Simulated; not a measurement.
## How GaF (hypothetical, I4/mmm) expands on warming

How much does GaF (hypothetical) expand with temperature? The crystal structure is hypothetical: it was made by swapping elements on a known structure type.

Program: an electronic-structure code. Level of theory: DFT PBE, scalar-relativistic, plane waves, PAW. Results are calculated unless marked as measured.

### 1. The starting structure

Symmetry: I4/mmm, No. 139, tetragonal system. The conventional cell has a = 3.347 Å, b = 3.347 Å, c = 5.385 Å, α = 90.00°, β = 90.00°, γ = 90.00°. Ga has 4 F at 2.37 Å nearest. F has 4 Ga at 2.37 Å nearest. Farther neighbours and most contacts between anions are not listed.

### 2. Probe on a coarse mesh

Before spending time, one coarse run tells the gap and the pressure of the starting cell.

input.yaml

```yaml
crystal:
  lattice:
    - [-1.67348, 1.67348, 2.69235]
    - [1.67348, -1.67348, 2.69235]
    - [1.67348, 1.67348, -2.69235]
  atoms:
    - { symbol: Ga, position: [0.0, 0.0, 0.0] }
    - { symbol: F, position: [0.5, 0.5, 0.0] }
kpoints:
  mp_grid: { grid: [8, 8, 8] }
hamiltonian:
  xc: pbe
scf:
  occupations: { method: gaussian, width: 0.1 }
output:
  forces: true
  stress: true
  eigenvalues: true
```

The run is started by

```
$ dft run input.yaml --threads 4 --pin off --max-ram 8192MiB --backend cpu --events-out ev --progress --plain --runs-dir out
```

Numbers of over 12 decimals in the logs are rounded to 6 here.

The log of the run:

```text
Engine: dft, x86_64-unknown-linux-gnu
Pseudopotentials: kind: paw
Pseudopotential: Ga, paw, valence charge 13, recommended cutoff 420 eV (normal), Ga.paw
Pseudopotential: F, paw, valence charge 7, recommended cutoff 420 eV (normal), F.paw
Functional definition: PBE
  parameter kappa = 0.804
  parameter beta = 0.066725
  exchange = pbe_x(kappa = kappa, mu = beta*pi^2/3)
  correlation = pbe_c(beta = beta)
Crystal: 2 atoms, lattice volume = 30.160 Å³
Basis set: ecut = 420 eV, 565 PW (Γ), exchange–correlation on 48×48×48 points (8 copies of the dense FFT grid, shifted against one another)
Bands: 14, of which v1, the nominal top of the filled ones, is band 10 counted from 1 (9 counted from 0)
Symmetry: 16 space group operations
Space group: I4/mmm (ITA 139), of the structure as read, at distance tolerance 3.1e-5 Å
k-points: 59 of 512
Non-local potential: Ga, projectors of the file, l = 0: 2, l = 1: 2, l = 2: 3, l = 3: 1
Non-local potential: F, projectors of the file, l = 0: 2, l = 1: 2, l = 2: 1
PAW form: soft (Blöchl's): semilocal exchange-correlation on the pseudo side does not see the compensation charge
PAW one-centre angular grid: Ga, 590 points (default); XC on 64 Gauss nodes
PAW one-centre angular grid: F, 110 points (default); XC on 64 Gauss nodes
Initial density: superposition of atomic densities (neutral atoms: chi_scale 0, normalization atom), corrected by the library's trained network
Initial wavefunctions: pseudopotential atomic-orbital guess
Functional: x = pbe(κ = 0.804, μ = 0.219515), c = pbe(β = 0.066725)
SCF iter   1: F=—  HF=-4591.168572 eV  |F-HF|=—  |Δ(HF+E_count)|=         —  Δρ=6.78e-3  dr2=1.27e-2  ethr=1.77e-3  ⟨swp⟩=5.0  Hψ=4176  notcnv=0
preconditioner: auto → none  [insulator: Δε(μ)=0.535 eV  Ē_g=18.010 eV  σ=0.100 eV  W_gap=1.00  n_scr=10 (ndim 8)  ℏωp=30.2 eV  f_vac=0.001  D(μ)=0.00/eV (n_scr^D=0)  ε∞_Penn≈3.8]
SCF iter   2: F=—  HF=-4591.165524 eV  |F-HF|=—  |Δ(HF+E_count)|=   3.05e-3  Δρ=1.80e-3  dr2=1.07e-3  ethr=6.33e-5  ⟨swp⟩=1.1  Hψ=1302  notcnv=0
SCF iter   3: F=—  HF=-4591.165413 eV  |F-HF|=—  |Δ(HF+E_count)|=   1.11e-4  Δρ=4.90e-4  dr2=4.21e-5  ethr=5.36e-6  ⟨swp⟩=2.1  Hψ=1021  notcnv=0
SCF iter   4: F=—  HF=-4591.165437 eV  |F-HF|=—  |Δ(HF+E_count)|=   2.37e-5  Δρ=1.85e-4  dr2=5.37e-6  ethr=2.10e-7  ⟨swp⟩=2.1  Hψ=1370  notcnv=0
SCF iter   5: F=—  HF=-4591.165431 eV  |F-HF|=—  |Δ(HF+E_count)|=   6.27e-6  Δρ=3.20e-5  dr2=2.57e-7  ethr=2.68e-8  ⟨swp⟩=2.0  Hψ=1354  notcnv=0
SCF iter   6: F=-4591.165431 eV  HF=-4591.165431 eV  |F-HF|=1.04e-8  |Δ(HF+E_count)|=   1.38e-7  Δρ=5.26e-6  dr2=7.51e-9  ethr=5.00e-10  ⟨swp⟩=5.0  Hψ=3632  notcnv=0
SCF 1 converged in 6 iterations: F = -4591.165431 eV  dr2 = 7.51e-9
  greatest PAW one-centre occupation: 0.996 electrons in one spin orbital (limit 2), on the Ga atom at site 0 (counted from 0), in its partial waves of l = 2
SCF converged after 6 iterations
Free energy (F): -4591.165431 eV
Harris-Foulkes:  -4591.165431 eV  (|F-HF|=1.04e-8)
Internal energy: -4591.165428 eV  (E = F + TS)
E sigma→0 (E₀):  -4591.165429 eV
Entropy (-TS):   -0.000003 eV (-0.002 meV/atom)
Fermi energy:    7.390017 eV
--- Per-component energies (eV) ---
  E_band       = -85.862122
  E_kinetic    = 321.189752
  E_local      = -2399.580721  (includes V_loc(G=0)·N_el)
  E_nonlocal   = 493.288425
  E_hartree    = 1062.106094
  E_xc         = -150.292132
  E_vxc        = -161.359894  (∫ρ·V_xc dr)
  E_paw        = -2181.219530  (= ΣΔE_a)
  E_vpaw       = -463.610830  (= ΣTr[D̂ρ^β])
  E_aug_tail   = 0.001908  (compensation charges beyond the density's cutoff)
  E_ewald      = -1736.659224
  E_smearing   = -0.000003  (= −TS)
  E_closure    = 0.000000  (closes the sum)
  Σ components = -4591.165431   (vs F -4591.165431, Δ=0.00e0)
--- Forces (eV/Å), atoms counted from 1 ---
  atom   1  Ga     0.00000000     0.00000000     0.00000000
  atom   2  F      0.00000000     0.00000000     0.00000000
  max |Σ_I F_I| component: 4.48e-31 eV/Å
--- Stress (GPa, compression-positive) ---
       15.714024      -0.000000       0.000000
       -0.000000      15.714024      -0.000000
        0.000000       0.000000       7.133738
  P = ⅓ Tr σ = 12.8539 GPa (128.539 kbar)
--- Band table (eV; the first three rows and the last of 59) ---
  k-point 0: bands = [... 6 lower, 1.3415, 1.9914, 1.9914, 2.3762, 15.0489, 17.0282, 17.0282, 18.7561]
  k-point 1: bands = [... 6 lower, 0.4806, 1.8742, 2.3252, 3.3454, 14.2934, 15.0606, 15.6462, 17.3895]
  k-point 2: bands = [... 6 lower, 0.0171, 1.5785, 2.1776, 4.8679, 12.1114, 13.3678, 14.5109, 15.4401]
  k-point 58: bands = [... 6 lower, 0.5203, 1.6219, 1.6219, 4.2157, 9.4372, 14.6942, 14.6942, 14.8797]
```

Wall time 0.83 s (4 threads of Intel Xeon Platinum 8259CL at 2.50GHz (Skylake/Cascade Lake), shared host); peak memory 0.37 GiB.

In the SCF lines HF is the Harris–Foulkes energy and dr2 the Hartree energy of the density residual, in eV; the loop may stop once dr2 is under the threshold and the program's other checks hold. Hψ counts applications of the Hamiltonian.

This step gave:

```yaml
pressure: 12.85 GPa
volume_per_atom: 15.08 Å³
gap_on_the_k_mesh: 0.4759 eV
```

The start is under 13 GPa at this level and looks like an insulator or semiconductor on this mesh.

### 3. A loose first relaxation

The start is far from rest, so a relaxation with loose thresholds first brings it near the minimum.

Changes to input.yaml since step 2:

```diff
@@ -18 +18,6 @@
   eigenvalues: true
+relax:
+  adjacent_minimum: "off"
+  f_tol: 0.05
+  max_steps: 80
+  cell: { stress_tol: 0.5 }
```

The log of the run:

```text
[...]
Crystal: 2 atoms, lattice volume = 30.160 Å³
Basis set: ecut = 420 eV, 565 PW (Γ), exchange–correlation on 48×48×48 points (8 copies of the dense FFT grid, shifted against one another)
Bands: 14, of which v1, the nominal top of the filled ones, is band 10 counted from 1 (9 counted from 0)
Symmetry: 16 space group operations
[...]
k-points: 59 of 512
[...]
SCF iter   1: F=—  HF=-4591.168572 eV  |F-HF|=—  |Δ(HF+E_count)|=         —  Δρ=6.78e-3  dr2=1.27e-2  ethr=1.77e-3  ⟨swp⟩=5.0  Hψ=4176  notcnv=0
[...]
SCF iter   6: F=-4591.165431 eV  HF=-4591.165431 eV  |F-HF|=1.04e-8  |Δ(HF+E_count)|=   1.38e-7  Δρ=5.26e-6  dr2=7.51e-9  ethr=5.00e-10  ⟨swp⟩=5.0  Hψ=3632  notcnv=0
SCF 1 converged in 6 iterations: F = -4591.165431 eV  dr2 = 7.51e-9
[...]
relax step   1: F+E_penalty+E_count = -4591.16543076 eV  Δ(F+E_penalty+E_count) = +0.000e0 eV  max|allowed force component| = 1.117e-31 eV/Å  Δτ_max = 0.0000 Å  P = +12.854 GPa  Ω = 30.160 Å³  (6 SCF iters, dr2 threshold 1.00e-7 eV, accepted)
Crystal: 2 atoms, lattice volume = 34.701 Å³
Basis set: ecut = 420 eV, 673 PW (Γ), exchange–correlation on 48×48×48 points (8 copies of the dense FFT grid, shifted against one another)
[...]
iter 1 solved again at ethr=6.64e-4 eV; its pass at ethr=3.10e-3 eV (dr2=1.33e-1 eV) is discarded
[...]
SCF iter   7: F=-4591.352993 eV  HF=-4591.352993 eV  |F-HF|=4.44e-8  |Δ(HF+E_count)|=   3.93e-8  Δρ=7.03e-6  dr2=2.18e-8  ethr=1.00e-9  ⟨swp⟩=6.7  Hψ=4358  notcnv=0
SCF 2 converged in 7 iterations: F = -4591.352993 eV  dr2 = 2.18e-8
relax step   2: F+E_penalty+E_count = -4591.35299272 eV  Δ(F+E_penalty+E_count) = -1.876e-1 eV  max|allowed force component| = 1.262e-29 eV/Å  Δτ_max = 0.0000 Å  P = +2.131 GPa  Ω = 34.701 Å³  energy of the carried Pulay correction = -1.096e-2 eV  (7 SCF iters, dr2 threshold 2.00e-7 eV, accepted)
Crystal: 2 atoms, lattice volume = 35.552 Å³
Basis set: ecut = 420 eV, 697 PW (Γ), exchange–correlation on 48×48×48 points (8 copies of the dense FFT grid, shifted against one another)
[...]
SCF iter   5: F=-4591.364953 eV  HF=-4591.364953 eV  |F-HF|=1.77e-7  |Δ(HF+E_count)|=   3.98e-7  Δρ=3.31e-5  dr2=1.08e-7  ethr=1.00e-9  ⟨swp⟩=6.9  Hψ=4711  notcnv=0
SCF 3 converged in 5 iterations: F = -4591.364953 eV  dr2 = 1.08e-7
relax step   3: F+E_penalty+E_count = -4591.36495312 eV  Δ(F+E_penalty+E_count) = -1.196e-2 eV  max|allowed force component| = 2.524e-29 eV/Å  Δτ_max = 0.0000 Å  P = +0.301 GPa  Ω = 35.552 Å³  energy of the carried Pulay correction = -1.276e-2 eV  (5 SCF iters, dr2 threshold 2.00e-7 eV, accepted)
[...]
relax step   4: F+E_penalty+E_count = -4591.36988516 eV  Δ(F+E_penalty+E_count) = -4.932e-3 eV  max|allowed force component| = 6.841e-31 eV/Å  Δτ_max = 0.0000 Å  P = -0.295 GPa  Ω = 35.673 Å³  energy of the carried Pulay correction = -1.290e-2 eV  (5 SCF iters, dr2 threshold 2.00e-7 eV, accepted)
[...]
relax step   5: F+E_penalty+E_count = -4591.37260691 eV  Δ(F+E_penalty+E_count) = -2.722e-3 eV  max|allowed force component| = 1.223e-29 eV/Å  Δτ_max = 0.0000 Å  P = -0.007 GPa  Ω = 35.325 Å³  energy of the carried Pulay correction = -1.204e-2 eV  (5 SCF iters, dr2 threshold 2.00e-7 eV, accepted)
[...]
relax step   6: F+E_penalty+E_count = -4591.41129524 eV  Δ(F+E_penalty+E_count) = -3.869e-2 eV  max|allowed force component| = 1.203e-29 eV/Å  Δτ_max = 0.0000 Å  P = +1.741 GPa  Ω = 35.325 Å³  stress off target by 2.21e0 GPa  SCF on the basis re-selected at this cell (its energy is not comparable with the rows above)  (7 SCF iters)
[...]
relax step   7: F+E_penalty+E_count = -4591.41844498 eV  Δ(F+E_penalty+E_count) = -7.150e-3 eV  max|allowed force component| = 3.155e-30 eV/Å  Δτ_max = 0.0000 Å  P = +0.418 GPa  Ω = 36.286 Å³  energy of the carried Pulay correction = -2.511e-3 eV  (5 SCF iters, dr2 threshold 2.00e-7 eV, accepted)
[...]
relax step   8: F+E_penalty+E_count = -4591.41859754 eV  Δ(F+E_penalty+E_count) = -1.526e-4 eV  max|allowed force component| = 3.846e-29 eV/Å  Δτ_max = 0.0000 Å  P = -0.017 GPa  Ω = 36.592 Å³  energy of the carried Pulay correction = -3.438e-3 eV  (5 SCF iters, dr2 threshold 2.00e-7 eV, accepted)
Basis set: ecut = 420 eV, 725 PW (Γ), exchange–correlation on 54×54×54 points (8 copies of the dense FFT grid, shifted against one another)
[...]
SCF iter   6: F=-4591.423329 eV  HF=-4591.423329 eV  |F-HF|=3.22e-8  |Δ(HF+E_count)|=   1.95e-6  Δρ=2.88e-6  dr2=7.99e-10  ethr=1.00e-11  ⟨swp⟩=2.1  Hψ=3069  notcnv=0
SCF 9 converged in 6 iterations: F = -4591.423329 eV  dr2 = 7.99e-10
relax step   9: F+E_penalty+E_count = -4591.42332859 eV  Δ(F+E_penalty+E_count) = -4.731e-3 eV  max|allowed force component| = 3.787e-29 eV/Å  Δτ_max = 0.0000 Å  P = +0.084 GPa  Ω = 36.592 Å³  stress off target by 1.96e-1 GPa  SCF on the basis re-selected at this cell (its energy is not comparable with the rows above)  (6 SCF iters)
[...]
SCF converged after 6 iterations
Free energy (F): -4591.423329 eV
[...]
Internal energy: -4591.423329 eV  (E = F + TS)
E sigma→0 (E₀):  -4591.423329 eV
Fermi energy:    4.916579 eV
[...]
--- Stress (GPa, compression-positive) ---
        0.196391      -0.000000       0.000000
       -0.000000       0.196391      -0.000000
        0.000000      -0.000000      -0.139612
  P = ⅓ Tr σ = 0.0844 GPa (0.844 kbar)
--- Band table (eV; the first three rows and the last of 59) ---
  k-point 0: bands = [... 6 lower, -0.6013, 0.8584, 0.8584, 0.9292, 12.4303, 12.7171, 12.7171, 16.2834]
  k-point 1: bands = [... 6 lower, -0.9033, 0.7940, 0.8724, 1.5150, 11.1616, 11.8188, 12.0398, 14.7969]
  k-point 2: bands = [... 6 lower, -1.0630, 0.6311, 0.7271, 2.4169, 8.8974, 11.0151, 11.1948, 13.2122]
  k-point 58: bands = [... 6 lower, -0.4295, 0.4553, 0.4553, 1.8776, 7.6897, 10.7346, 10.7346, 12.0923]
--- Relaxed structure (7 steps of the walk, 7 accepted, 2 SCFs on fresh bases) ---
  F+E_penalty+E_count = -4591.42332859 eV   max|allowed force component| = 3.787e-29 eV/Å   (the final SCF, on the basis selected at the relaxed cell)
  cell:  # Å, volume = 36.5921 Å³
    - [-1.848979, 1.848979, 2.675864]
    - [1.848979, -1.848979, 2.675864]
    - [1.848979, 1.848979, -2.675864]
  atoms:
    - { symbol: Ga, position: [0, 0, 0] }
    - { symbol: F, position: [0.500000, 0.500000, 0] }
```

It took 8.3 s on 4 threads; peak memory 0.41 GiB; 28 s of CPU time.

The steps of the relaxation:

| step | energy less that of the first step (eV) | largest force component (eV/Å) | pressure (GPa) | volume (Å³) |
| --- | --- | --- | --- | --- |
| 1 | 0.0000 | 0.0000 | 12.85 | 30.16 |
| 2 | -0.1876 | 0.0000 | 2.13 | 34.70 |
| 3 | -0.1995 | 0.0000 | 0.30 | 35.55 |
| 4 | -0.2045 | 0.0000 | -0.30 | 35.67 |
| 5 | -0.2072 | 0.0000 | -0.01 | 35.33 |
| 6* | -0.2459 | 0.0000 | 1.74 | 35.33 |
| 7 | -0.2530 | 0.0000 | 0.42 | 36.29 |
| 8 | -0.2532 | 0.0000 | -0.02 | 36.59 |
| 9* | -0.2579 | 0.0000 | 0.08 | 36.59 |

Relaxation steps marked * repeat the geometry before them on a plane-wave basis chosen anew for their cell, so energy and pressure can jump there.

The run keeps the 16 symmetry operations that it works with, so distortions that break them were not tested.

| conventional cell, symmetrised | before | after | change |
| --- | --- | --- | --- |
| a (Å) | 3.347 | 3.698 | +10.5 % |
| b (Å) | 3.347 | 3.698 | +10.5 % |
| c (Å) | 5.385 | 5.352 | -0.6 % |
| volume (Å³/atom) | 15.08 | 18.30 | +21.3 % |

The relaxed structure:

```cif
data_structure
_symmetry_space_group_name_H-M 'P 1'
_symmetry_Int_Tables_number 1
_cell_length_a 3.7413
_cell_length_b 3.7413
_cell_length_c 3.7413
_cell_angle_alpha 120.766
_cell_angle_beta 120.766
_cell_angle_gamma 88.679
_cell_volume 36.59
loop_
_atom_site_label
_atom_site_type_symbol
_atom_site_fract_x
_atom_site_fract_y
_atom_site_fract_z
_atom_site_occupancy
Ga1 Ga 0.00000 0.00000 0.00000 1
F2 F 0.50000 0.50000 0.00000 1
```

Numbers from this step:

```yaml
pressure: 0.08439 GPa
gap_on_the_k_mesh: 1.408 eV
volume_per_atom: 18.30 Å³
```

The relaxation ends with a pressure of 0.08 GPa.

[end of part 1 of 3]

[Logs are printed without paths, hosts, clocks, repeated set-up lines and the standing remarks that a program may print on its own settings, such as how far it seeks lower states.]

[Hosts, paths, dates, database ids (printed as entryN), source tags and the programs' standing remarks are cut or masked in the printed files.]

[A step with changed settings may run another functional than the one named; its input shows which.]

[Pressures of single members of a volume series are the stress at the run's cutoff; with an incomplete basis they can lie off −dE/dV of the same runs, and they are not shown converged.]
